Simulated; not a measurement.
A set of cells, compared by their band gap.

Cell A: SnO2 (anatase, I4₁/amd), 6 atoms in the cell; this is a structure built by hand that this text hasn't matched to a measured one, k-point mesh 10×10×10 on the run's own vectors.
```
SnO2
1.0
    0.00000    -4.05281     0.00000
    4.05281     0.00000     0.00000
   -2.02641     2.02641     5.18063
Sn O
2 4
Direct
  0.25000   0.75000   0.50000
  0.50000   0.50000   0.00000
  0.04760   0.54760   0.09519
  0.29760   0.29760   0.59519
  0.70240   0.70240   0.40481
  0.45240   0.95240   0.90481
```

Cell B: SnO2 (rutile, P4₂/mnm), 6 atoms in the cell, k-point mesh 10×8×8 on the run's own vectors.
```xyz
6
Lattice="0.0000 0.0000 3.2379 4.8277 0.0000 0.0000 0.0000 4.8277 0.0000" Properties=species:S:1:pos:R:3 pbc="T T T"
Sn     0.0000     0.0000     0.0000
Sn     2.4139     2.4139     1.6189
O      1.4802     1.4802     0.0000
O      3.8940     0.9337     1.6189
O      0.9337     3.8940     1.6189
O      3.3476     3.3476     0.0000
```

Plane-wave PAW calculations with the program, its PAW set soft_1, cutoff 500 eV. The structures are at rest with PBE; other levels are single points on them. Neutral cells; Fermi-Dirac smearing of at most 0.05 eV in the solids, energies taken to zero width. The lattices are those relaxed with PBE, so at other levels the solids can be strained. The structures are the rest points that the relaxations reached, not proven lowest. The runs are scalar-relativistic, without spin-orbit coupling. A dispersion term ran beside these levels; it doesn't touch the electrons. Gaps are highest filled to lowest empty Kohn-Sham level on the run's k-point mesh, states of defects and surfaces included; edges off the mesh make the true gap smaller, and under 0.08 eV counts as none; a gap is called direct where the least direct separation is within 0.02 eV of it.

Question: Predict the band gap (eV) of each cell with r2SCAN.

Answer: 
```csv
cell,r2SCAN
A,1.94 (indirect)
B,1.34 (direct)
```

With r2SCAN the value of A exceeds that of B by 0.6 eV.
